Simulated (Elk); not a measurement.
# Rb2NiO2: moments or none, part 2 of 3

Aim: find out whether Rb2NiO2 carries moments when they start parallel, and what they gain.

Elk 11.2.3 (patched build); PBE with U = 6.90 eV, J = 0.90 eV on Ni d; all-electron APW+lo, Dirac cores, scalar-relativistic bands.

So far. Step 2 (Order 1, typed as ferro +): After 29 cycles the largest moment stands at 1.49 μB.

### Step 3. Run 2 (no spin polarisation)

A run without seeds gives the energy of the state without moments.

elk.in reads:

```
tasks
  0

xctype
  20

rgkmax
  7.0

nempty
  12

swidth
  0.003

epsengy
  1e-05

maxscl
  100

lmaxi
  2

sppath
  './'

avec
  -3.93629951760 3.93629951760 12.42116981717
  3.93629951760 -3.93629951760 12.42116981717
  3.93629951760 3.93629951760 -12.42116981717

atoms
  3
  'Rb.in'
  2
  0.3451000000 0.3451000000 0.0000000000   0.000000 0.000000 0.000000
  0.6549000000 0.6549000000 0.0000000000   0.000000 0.000000 0.000000
  'Ni.in'
  1
  0.0000000000 0.0000000000 0.0000000000   0.000000 0.000000 0.000000
  'O.in'
  2
  0.1273000000 0.1273000000 0.0000000000   0.000000 0.000000 0.000000
  0.8727000000 0.8727000000 0.0000000000   0.000000 0.000000 0.000000

ngridk
  6 6 6

dft+u
  1 1
  2 2 0.253570 0.033074
```

Command:

```bash
$ OMP_NUM_THREADS=2 elk
```

Numbers of over 12 decimals in the logs are rounded to 6 here.

The log of the run:

```text
Warning(gndstate): core states of species 2 leak from the muffin-tin :   0.7298011471E-02
Warning(gndstate): forces or DFT+U at lmaxo under 8 : 6
  [figures from our tests cut]: type lmaxo 8 and lmaxapw 10

--- INFO.OUT ---
┌─────────────────────────┐
│ Elk code version 11.2.3 │
└─────────────────────────┘

All units are atomic (Hartree, Bohr, etc.)

┌─────────────────────────────────────────────────┐
│ Ground-state run starting from atomic densities │
└─────────────────────────────────────────────────┘

Lattice vectors :
  -3.936299518       3.936299518       12.42116982
   3.936299518      -3.936299518       12.42116982
   3.936299518       3.936299518      -12.42116982

Species : 1 (Rb)
 parameters loaded from : Rb.in
 name : rubidium
 nuclear charge    :   -37.00000000
 electronic charge :    37.00000000
 atomic mass :    155798.2686
 muffin-tin radius :    2.600000000
 number of radial points in muffin-tin :   1193
 inner part over the whole radius :   0.9947532429E-02
 number on inner part of muffin-tin    :    847
 approximate nuclear radius :   0.7999050501E-04
 number of mesh points to nuclear radius :    413
 atomic positions (lattice), magnetic fields (Cartesian) :
  1 :   0.34510000  0.34510000  0.00000000    0.00000000  0.00000000  0.00000000
  2 :  -0.34510000 -0.34510000  0.00000000    0.00000000  0.00000000  0.00000000

Species : 2 (Ni)
 parameters loaded from : Ni.in
 name : nickel
 nuclear charge    :   -28.00000000
 electronic charge :    28.00000000
 atomic mass :    106991.5231
 muffin-tin radius :    1.778531335
 number of radial points in muffin-tin :    993
 inner part over the whole radius :   0.9897513565E-02
 number on inner part of muffin-tin    :    695
 approximate nuclear radius :   0.7325707712E-04
 number of mesh points to nuclear radius :    341
 atomic positions (lattice), magnetic fields (Cartesian) :
  1 :   0.00000000  0.00000000  0.00000000    0.00000000  0.00000000  0.00000000

Species : 3 (O)
 parameters loaded from : O.in
 name : oxygen
 nuclear charge    :   -8.000000000
 electronic charge :    8.000000000
 atomic mass :    29165.12205
 muffin-tin radius :    1.333898501
 number of radial points in muffin-tin :    593
 inner part over the whole radius :   0.9918826141E-02
 number on inner part of muffin-tin    :    404
 approximate nuclear radius :   0.5115538663E-04
 number of mesh points to nuclear radius :    176
 atomic positions (lattice), magnetic fields (Cartesian) :
  1 :   0.12730000  0.12730000  0.00000000    0.00000000  0.00000000  0.00000000
  2 :  -0.12730000 -0.12730000  0.00000000    0.00000000  0.00000000  0.00000000

Total number of atoms per unit cell :    5
Total muffin-tin volume :    190.6928951
 ratio of muffin-tin to unit cell volume :   0.2477055559

Spin treatment :
 spin-unpolarised

Number of Bravais lattice symmetries :   16
Number of crystal symmetries         :   16
Crystal has inversion symmetry
Real symmetric eigensolver will be used

k-point grid :      6     6     6
k-point offset :    0.000000000       0.000000000       0.000000000
k-point set is reduced with full crystal symmetry group
Total number of k-points :       30

Muffin-tin radius times maximum |G+k| :    7.000000000
 using average radius
Maximum |G+k| for APW functions       :    3.628323522
Maximum (1/2)|G+k|²                   :    6.582365789
Maximum |G| for potential and density :    12.00000000
Constant for pseudocharge density :    8
 order of it for each species :   15  15  13
 order of it for pair densities of each species (exact exchange by exxq0 0: 15) :   15   8   4
Radial integration step length :    1

G-vector grid sizes :     54    54    54
Number of G-vectors :    22371

Maximum angular momentum used for
 APW functions            :    8
 outer part of muffin-tin :    6
 inner part of muffin-tin :    2

Number of empty states         :     60
Total number of valence states :     84
Total number of core states    :     72

Third-order local-orbitals added for an l without core states : T
Total number of local-orbitals :     54

Exchange-correlation functional :     20     0     0
 Perdew-Burke-Ernzerhof, Phys. Rev. Lett. 77, 3865 (1996)
 gradient requirement :    1
 generalised gradient approximation (GGA)

DFT+U calculation
 fully localised limit (FLL)
 see Phys. Rev. B 52, R5467 (1995)
 species : 2 (Ni), l = 2, U =   0.25357000, J =   0.03307400

Smearing type :    3
 Fermi-Dirac
Smearing width :   0.3000000000E-02
Effective electronic temperature (K) :    947.3250744

Mixing type :    3
 Broyden mixing, J. Phys. A: Math. Gen. 17, L317 (1984)

Kohn-Sham potential initialised from atomic data

┌──────────────────────────────┐
│ Self-consistent loop started │
└──────────────────────────────┘

┌─────────────────┐
│ Loop number : 1 │
└─────────────────┘

Energies :
 Fermi                       :    -0.44299377120777E-01
 sum of occupied eigenvalues :     -4462.8359611152
 electron kinetic            :      7828.6561957596
 core electron kinetic       :      7561.1711322667
 Coulomb                     :     -15181.628490362
 Coulomb potential           :     -11913.682265374
 nuclear-nuclear             :     -863.65001278301
 electron-nuclear            :     -16735.719528595
 Hartree                     :      2417.7410510167
 Madelung                    :     -9224.7873576745
 xc potential                :     -377.80989150061
 exchange                    :     -277.40454062750
 correlation                 :     -5.505274
 DFT+U                       :     0.583866
 electron entropic           :    -0.97755641895701E-02
 total energy                :     -7635.3080192249

Density of states at Fermi energy :    375.5730232
 (states/Hartree/unit cell)

Estimated indirect band gap :   0.5332547518E-04
 from k-point 29 to k-point 2
Estimated direct band gap   :   0.1253039031E-02
 at k-point 28

Charges :
 core                        :    72.00000000
 valence                     :    46.00000000
 interstitial                :    8.518190295
 muffin-tins (core leakage)
  species : 1 (Rb)
   atom 1                    :    35.29702932     (  0.9384698563E-04)
   atom 2                    :    35.29702932     (  0.9384698563E-04)
  species : 2 (Ni)
   atom 1                    :    25.52476573     (  0.7267830230E-02)
  species : 3 (O)
   atom 1                    :    6.681492665     (  0.2481123162E-05)
   atom 2                    :    6.681492665     (  0.2481123162E-05)
 total in muffin-tins        :    109.4818097
 total calculated charge     :    117.9924284
 total charge                :    118.0000000
 error                       :   0.7571607222E-02

[... earlier loops left out ...]

┌──────────────────┐
│ Loop number : 28 │
└──────────────────┘

Energies :
 Fermi                       :     0.129297
 sum of occupied eigenvalues :     -4449.4293152601
 electron kinetic            :      7827.6407036279
 core electron kinetic       :      7559.9931621091
 Coulomb                     :     -15179.840369698
 Coulomb potential           :     -11909.719483511
 nuclear-nuclear             :     -863.65001278301
 electron-nuclear            :     -16735.853103851
 Hartree                     :      2419.6627469358
 Madelung                    :     -9224.9806279425
 xc potential                :     -367.35053537659
 exchange                    :     -276.91169025934
 correlation                 :     -5.507901
 DFT+U                       :     0.617380
 electron entropic           :    -0.71449422513814E-02
 total energy                :     -7634.0090219113

Density of states at Fermi energy :    272.0985008
 (states/Hartree/unit cell)

Estimated indirect band gap :   0.6357521174E-04
 from k-point 7 to k-point 22
Estimated direct band gap   :   0.4084874824E-02
 at k-point 16

Charges :
 core                        :    72.00000000
 valence                     :    46.00000000
 interstitial                :    9.074215409
 muffin-tins (core leakage)
  species : 1 (Rb)
   atom 1                    :    35.42642937     (  0.9295309368E-04)
   atom 2                    :    35.42642937     (  0.9295309368E-04)
  species : 2 (Ni)
   atom 1                    :    25.78244278     (  0.7298011471E-02)
  species : 3 (O)
   atom 1                    :    6.145241532     (  0.2504346342E-05)
   atom 2                    :    6.145241532     (  0.2504346342E-05)
 total in muffin-tins        :    108.9257846
 total calculated charge     :    117.9924216
 total charge                :    118.0000000
 error                       :   0.7578393472E-02

┌──────────────────────────────┐
│ Self-consistent loop stopped │
└──────────────────────────────┘

Warning : core states of species 2 leak from the muffin-tin :   0.7298011471E-02

Warning : forces or DFT+U at lmaxo under 8 : 6

Wrote STATE.OUT
```

Wall time 3.3 min (2 threads of Arm Neoverse V2, shared host); peak memory 0.28 GiB.

Read from the output:

```yaml
density_of_states_at_the_fermi_level: 9.999 states/eV/cell
final_state: non-magnetic (no spin polarisation)
```

It lies 2041 meV a seeded atom over the first start.

### Step 4. An attempt with other settings

A slip in the input shows what the program catches and what it lets pass.

elk.in reads:

```
tasks
  0

xctype
  20

rgkmax
  7.0

nempty
  12

swidth
  0.003

reducebf
  0.6

epsengy
  1e-05

maxscl
  100

lmaxi
  2

spinpol
  .true.

sppath
  './'

avec
  -3.93629951760 3.93629951760 12.42116981717
  3.93629951760 -3.93629951760 12.42116981717
  3.93629951760 3.93629951760 -12.42116981717

atoms
  3
  'Rb.in'
  2
  0.3451000000 0.3451000000 0.0000000000   0.000000 0.000000 0.000000
  0.6549000000 0.6549000000 0.0000000000   0.000000 0.000000 0.000000
  'Ni.in'
  1
  0.0000000000 0.0000000000 0.0000000000   0.000000 0.000000 -0.300000
  'O.in'
  2
  0.1273000000 0.1273000000 0.0000000000   0.000000 0.000000 0.000000
  0.8727000000 0.8727000000 0.0000000000   0.000000 0.000000 0.000000

ngridk
  6 6 6

dft+u
  1 1
  2 2 6.9000 0.9000
```

Command:

```bash
$ OMP_NUM_THREADS=2 elk
```

The log of the run:

```text
┌─────────────────────────┐
│ Elk code version 11.2.3 │
└─────────────────────────┘

All units are atomic (Hartree, Bohr, etc.)

┌─────────────────────────────────────────────────┐
│ Ground-state run starting from atomic densities │
└─────────────────────────────────────────────────┘

Lattice vectors :
  -3.936299518       3.936299518       12.42116982
   3.936299518      -3.936299518       12.42116982
   3.936299518       3.936299518      -12.42116982

Species : 1 (Rb)
 muffin-tin radius :    2.600000000
 atomic positions (lattice), magnetic fields (Cartesian) :
  1 :   0.34510000  0.34510000  0.00000000    0.00000000  0.00000000  0.00000000
  2 :  -0.34510000 -0.34510000  0.00000000    0.00000000  0.00000000  0.00000000

Species : 2 (Ni)
 muffin-tin radius :    1.778531335
 atomic positions (lattice), magnetic fields (Cartesian) :
  1 :   0.00000000  0.00000000  0.00000000    0.00000000  0.00000000 -0.30000000

Species : 3 (O)
 muffin-tin radius :    1.333898501
 atomic positions (lattice), magnetic fields (Cartesian) :
  1 :   0.12730000  0.12730000  0.00000000    0.00000000  0.00000000  0.00000000
  2 :  -0.12730000 -0.12730000  0.00000000    0.00000000  0.00000000  0.00000000

Total number of atoms per unit cell :    5
Total muffin-tin volume :    190.6928951
 ratio of muffin-tin to unit cell volume :   0.2477055559

Spin treatment :
 spin-polarised
 global magnetic field (Cartesian) :    0.000000000       0.000000000       0.000000000
 collinear magnetisation in z-direction

Number of Bravais lattice symmetries :   16
Number of crystal symmetries         :   16
Crystal has inversion symmetry
Real symmetric eigensolver will be used

k-point grid :      6     6     6
k-point offset :    0.000000000       0.000000000       0.000000000
k-point set is reduced with full crystal symmetry group
Total number of k-points :       30

Muffin-tin radius times maximum |G+k| :    7.000000000
 using average radius
Maximum |G+k| for APW functions       :    3.628323522
Maximum (1/2)|G+k|²                   :    6.582365789
Maximum |G| for potential and density :    12.00000000
Constant for pseudocharge density :    8
 order of it for each species :   15  15  13
 order of it for pair densities of each species (exact exchange by exxq0 0: 15) :   15   8   4
Radial integration step length :    1

G-vector grid sizes :     54    54    54
Number of G-vectors :    22371

Maximum angular momentum used for
 APW functions            :    8
 outer part of muffin-tin :    6

Number of empty states         :     60
Total number of valence states :    168
Total number of core states    :     72

Third-order local-orbitals added for an l without core states : T
Total number of local-orbitals :     54

Exchange-correlation functional :     20     0     0
 Perdew-Burke-Ernzerhof, Phys. Rev. Lett. 77, 3865 (1996)
 gradient requirement :    1
 generalised gradient approximation (GGA)

DFT+U calculation
 fully localised limit (FLL)
 see Phys. Rev. B 52, R5467 (1995)
 species : 2 (Ni), l = 2, U =   6.90000000, J =   0.90000000

Smearing type :    3
 Fermi-Dirac
Smearing width :   0.3000000000E-02
Effective electronic temperature (K) :    947.3250744

Mixing type :    3
 Broyden mixing, J. Phys. A: Math. Gen. 17, L317 (1984)

Kohn-Sham potential initialised from atomic data

┌──────────────────────────────┐
│ Self-consistent loop started │
└──────────────────────────────┘

[... earlier loops left out ...]

┌──────────────────┐
│ Loop number : 16 │
└──────────────────┘

[key lines of the parts left out:]
total energy                :     -7625.9260353593
```

Elapsed: 5 min, on 2 threads; peak memory 0.31 GiB.

The run was cut off at its time limit.

The fault put into the input: U and J typed in eV where Hartree is read.

After 15 loops the RMS change of the potential stands at 1e-01 Ha, and it does not fall steadily.

The block reads Hartree, so these values are 27 times too large.

### Step 5. The states side by side

These are free energies at a smearing of 0.0816 eV, so its entropy term is in the differences. They are divided by the number of seeded atoms, so that cells of unlike size compare.

Orders:

```tsv
start	final state	typed order kept	energy over the lowest (meV a seeded atom)	largest sphere moment (μB)	net moment (μB a primitive cell)	DOS at the Fermi level (states/eV a primitive cell)	mesh matched	CPU time (s)
ferro +	ferromagnetic	yes	0	1.493	2	0	yes	1085
no spin polarisation	non-magnetic	-	2041	0	0	9.999	yes	387.8
```

[end of part 2 of 3]

[Logs and program files are shortened in this print: banners, set-up blocks, solver, clock and traceback lines can be left out without a mark of their own.]

[Logs are printed without paths, hosts, clocks, repeated set-up lines and the standing remarks that a program may print on its own settings, such as how far it seeks lower states.]

[Hosts, paths, dates, database ids (printed as entryN), source tags and the programs' standing remarks are cut or masked in the printed files.]

[Where a cell is said to come from a database of computed structures, the database is the Materials Project.]
